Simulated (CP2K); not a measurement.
# A self-consistent single point of CaGa4 (P1, 5 atoms in the cell) with CP2K

Computed with LDA (Pade form), GPW, DZVP-MOLOPT-SR-GTH basis, GTH-PADE potentials (GTH_POTENTIALS) in CP2K.

Input as run:

```
&GLOBAL
  PROJECT calc
  RUN_TYPE ENERGY_FORCE
  PRINT_LEVEL LOW
&END GLOBAL
&FORCE_EVAL
  METHOD Quickstep
  STRESS_TENSOR ANALYTICAL
  &DFT
    BASIS_SET_FILE_NAME BASIS_MOLOPT
    POTENTIAL_FILE_NAME GTH_POTENTIALS
    &QS
      METHOD GPW
      EPS_DEFAULT 1E-10
    &END QS
    &MGRID
      CUTOFF 600
      REL_CUTOFF 50
      NGRIDS 5
    &END MGRID
    &SCF
      SCF_GUESS ATOMIC
      EPS_SCF 1E-6
      MAX_SCF 100
      ADDED_MOS 11
      &DIAGONALIZATION
        ALGORITHM STANDARD
      &END DIAGONALIZATION
      &MIXING
        METHOD BROYDEN_MIXING
        ALPHA 0.2
        NBUFFER 8
      &END MIXING
      &SMEAR ON
        METHOD MARZARI_VANDERBILT
        SIGMA [eV] 0.05
      &END SMEAR
    &END SCF
    &KPOINTS
      SCHEME MONKHORST-PACK 5 5 4
      GAMMA_CENTERED T
    &END KPOINTS
    &XC
      &XC_FUNCTIONAL PADE
      &END XC_FUNCTIONAL
    &END XC
    &PRINT
      &MO
        EIGENVALUES T
        OCCUPATION_NUMBERS T
        NDIGITS 8
        FILENAME mo
        &EACH
          QS_SCF 0
        &END EACH
        ADD_LAST NUMERIC
      &END MO
      &MULLIKEN OFF
      &END MULLIKEN
    &END PRINT
  &END DFT
  &SUBSYS
    &CELL
      A 4.31308600 0.00000000 0.00000000
      B 0.01124300 4.31307200 0.00000000
      C -2.13500200 -2.12944400 5.28535200
      PERIODIC XYZ
    &END CELL
    &COORD
      SCALED
      Ca      -0.00062400    -0.00127200    -0.00106500
      Ga       0.38928000     0.39440100     0.76718300
      Ga       0.61352500     0.61292500     0.23226600
      Ga       0.75457200     0.23898800     0.50537200
      Ga       0.24324600     0.75495800     0.49624400
    &END COORD
    &KIND Ca
      BASIS_SET DZVP-MOLOPT-SR-GTH
      POTENTIAL GTH-PADE-q10
    &END KIND
    &KIND Ga
      BASIS_SET DZVP-MOLOPT-SR-GTH
      POTENTIAL GTH-PADE-q13
    &END KIND
  &END SUBSYS
  &PRINT
    &FORCES ON
    &END FORCES
    &STRESS_TENSOR ON
    &END STRESS_TENSOR
  &END PRINT
&END FORCE_EVAL
```

Log, with long lists cut:

```
 GLOBAL| Method name                                                        CP2K
 GLOBAL| Project name                                                       calc
 GLOBAL| Run type                                                   ENERGY_FORCE

 TOTAL NUMBERS AND MAXIMUM NUMBERS

  Total number of            - Atomic kinds:                                   2
                             - Atoms:                                          5
                             - Shell sets:                                     5
                             - Shells:                                        34
                             - Primitive Cartesian functions:                 30
                             - Cartesian basis functions:                    135
                             - Spherical basis functions:                    114

  Maximum angular momentum of- Orbital basis functions:                        3
                             - Local part of the GTH pseudopotential:          2
                             - Non-local part of the GTH pseudopotential:      4

 SCF PARAMETERS         Density guess:                                    ATOMIC
                        max_scf:                                             100
                        max_diis:                                              4
                        eps_scf:                                        1.00E-06
                        eps_diis:                                       1.00E-01
                        eps_eigval:                                     1.00E-05
                        level_shift [a.u.]:                             0.000000
                        added MOs                                        11    0
                        Mixing method:                            BROYDEN_MIXING
                                                charge density mixing in g-space
                        Smear method:                         MARZARI_VANDERBILT
                        Smearing width (sigma) [a.u.]:                  1.84E-03
                        Accuracy threshold:                             1.00E-10
                        No outer SCF

 Extrapolation method: initial_guess

 Number of electrons:                                                         62
 Number of occupied orbitals:                                                 31
 Number of molecular orbitals:                                                42

 Number of orbital functions:                                                114
 Number of independent orbital functions:                                    114

 SCF WAVEFUNCTION OPTIMIZATION

  Step     Update method      Time    Convergence         Total energy    Change
     1 NoMix/Diag. 0.20E+00      -     1.47604776      -335.5544207269 -3.36E+02
     2 Broy./Diag. 0.20E+00      -     0.02649068      -336.0848325732 -5.30E-01
     3 Broy./Diag. 0.20E+00      -     0.04569039      -335.3803256879  7.05E-01
     4 Broy./Diag. 0.20E+00      -     0.00467935      -334.9226356238  4.58E-01
     5 Broy./Diag. 0.20E+00      -     0.00236183      -334.9175388616  5.10E-03
     6 Broy./Diag. 0.20E+00      -     0.00181679      -334.9433725074 -2.58E-02
     7 Broy./Diag. 0.20E+00      -     0.00033828      -334.9496518698 -6.28E-03
   [... 2 lines left out ...]
    10 Broy./Diag. 0.20E+00      -     0.00004049      -334.9473630593  2.35E-04
    11 Broy./Diag. 0.20E+00      -     0.00000805      -334.9472914219  7.16E-05
    12 Broy./Diag. 0.20E+00      -     0.00000363      -334.9473321884 -4.08E-05
    13 Broy./Diag. 0.20E+00      -     0.00000159      -334.9473509113 -1.87E-05
    14 Broy./Diag. 0.20E+00      -     0.00000017      -334.9473553789 -4.47E-06

  *** SCF run converged in    14 steps ***

  Electronic density on regular grids:        -61.9999998551        0.0000001449
  Core density on regular grids:               61.9999999954       -0.0000000046
  Total charge density on r-space grids:        0.0000001403
  Total charge density g-space grids:           0.0000001403

  Overlap energy of the core charge distribution:               0.00000000134991
  Self energy of the core charge distribution:               -461.50766980735364
  Core Hamiltonian energy:                                    132.77211902397852
  Hartree energy:                                              38.65609496768946
  Exchange-correlation energy:                                -44.86787952748516
  Smearing free energy correction:                             -0.00002003700687
  Fermi energy:                                                 0.23732838006898

  Total energy:                                              -334.94735537885748

 ENERGY| Total FORCE_EVAL ( QS ) energy [hartree]           -334.947355606264694

 FORCES| Atomic forces [hartree/bohr]
 FORCES|   Atom     x               y               z               |f|
 FORCES|      1  1.52952778E-04  3.86803796E-04  4.24473827E-04   5.94297702E-04
 FORCES|      2 -1.18700579E-03 -2.00020323E-05  1.30001353E-03   1.76051640E-03
 FORCES|      3 -7.56442577E-04 -3.82996765E-03 -6.24259693E-04   3.95355001E-03
 FORCES|      4  1.19048620E-03  3.26245697E-03 -1.77233769E-03   3.89898239E-03
 FORCES|      5  6.49166309E-04  4.68183783E-04  7.75719913E-04   1.11460950E-03
 FORCES| Sum     4.91569151E-05  2.67474865E-04  1.03609892E-04
 FORCES| Total atomic force                                       2.91022706E-04

 STRESS| Analytical stress tensor [bar]
 STRESS|                        x                   y                   z
 STRESS|      x       -1.23201037572E+04  -4.92363768212E+02  -8.46696659961E+02
 STRESS|      y       -4.92363768212E+02  -2.49065403061E+04   3.99749783217E+03
 STRESS|      z       -8.46696659961E+02   3.99749783217E+03  -1.89792690384E+04
 STRESS| 1/3 Trace                                            -1.87353043673E+04
```

The run converged in 14 iterations.

The starting cell comes from a database of computed structures (which also holds hypothetical and non-ambient phases and stackings), without a prior relaxation at this level. Its atoms were displaced at random from the sites of space group no. 12. Values carry the incompleteness of an atom-centred basis.

Cost on one core of a shared machine: roughly 2 min.
